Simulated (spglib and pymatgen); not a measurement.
```yaml
crystal:
  lattice:
    - [-5.86854, 5.86854, 5.86854]
    - [5.86854, -5.86854, 5.86854]
    - [5.86854, 5.86854, -5.86854]
  atoms:
    - { symbol: Rb, position: [0.50000, 0.67105, 0.17105] }
    - { symbol: Rb, position: [0.50000, 0.32895, 0.82895] }
    - { symbol: Rb, position: [0.17105, 0.50000, 0.67105] }
    - { symbol: Rb, position: [0.82895, 0.50000, 0.32895] }
    - { symbol: Rb, position: [0.67105, 0.17105, 0.50000] }
    - { symbol: Rb, position: [0.32895, 0.82895, 0.50000] }
    - { symbol: Na, position: [0.50000, 0.00000, 0.00000] }
    - { symbol: Na, position: [0.00000, 0.50000, 0.00000] }
    - { symbol: Na, position: [0.50000, 0.50000, 0.50000] }
    - { symbol: Na, position: [0.00000, 0.00000, 0.50000] }
    - { symbol: Tl, position: [0.62119, 0.76220, 0.85899] }
    - { symbol: Tl, position: [0.37881, 0.23780, 0.14101] }
    - { symbol: Tl, position: [0.90321, 0.76220, 0.14101] }
    - { symbol: Tl, position: [0.09679, 0.23780, 0.85899] }
    - { symbol: Tl, position: [0.85899, 0.62119, 0.76220] }
    - { symbol: Tl, position: [0.14101, 0.37881, 0.23780] }
    - { symbol: Tl, position: [0.14101, 0.90321, 0.76220] }
    - { symbol: Tl, position: [0.85899, 0.09679, 0.23780] }
    - { symbol: Tl, position: [0.76220, 0.85899, 0.62119] }
    - { symbol: Tl, position: [0.23780, 0.14101, 0.37881] }
    - { symbol: Tl, position: [0.76220, 0.14101, 0.90321] }
    - { symbol: Tl, position: [0.23780, 0.85899, 0.09679] }
    - { symbol: Tl, position: [0.00000, 0.00000, 0.00000] }
```

Q: Write the same structure as an XYZ file.

A: 
```xyz
23
Lattice="-5.8685 5.8685 5.8685 5.8685 -5.8685 5.8685 5.8685 5.8685 -5.8685" Properties=species:S:1:pos:R:3 pbc="T T T"
Rb     2.0076     0.0000     5.8685
Rb     3.8609     5.8685     0.0000
Rb     5.8685     2.0076     0.0000
Rb     0.0000     3.8609     5.8685
Rb     0.0000     5.8685     2.0076
Rb     5.8685     0.0000     3.8609
Na    -2.9343     2.9343     2.9343
Na     2.9343    -2.9343     2.9343
Na     2.9343     2.9343     2.9343
Na     2.9343     2.9343    -2.9343
Tl     5.8685     4.2135     3.0775
Tl     0.0000     1.6550     2.7911
Tl     0.0000     1.6550     8.9460
Tl     5.8685     4.2135    -3.0775
Tl     3.0775     5.8685     4.2135
Tl     2.7911     0.0000     1.6550
Tl     8.9460     0.0000     1.6550
Tl    -3.0775     5.8685     4.2135
Tl     4.2135     3.0775     5.8685
Tl     1.6550     2.7911     0.0000
Tl     1.6550     8.9460     0.0000
Tl     4.2135    -3.0775     5.8685
Tl     0.0000     0.0000     0.0000
```

Structure: Materials Project mp-1209306, relaxed with DFT. By spglib and pymatgen, symprec 0.01 Å.
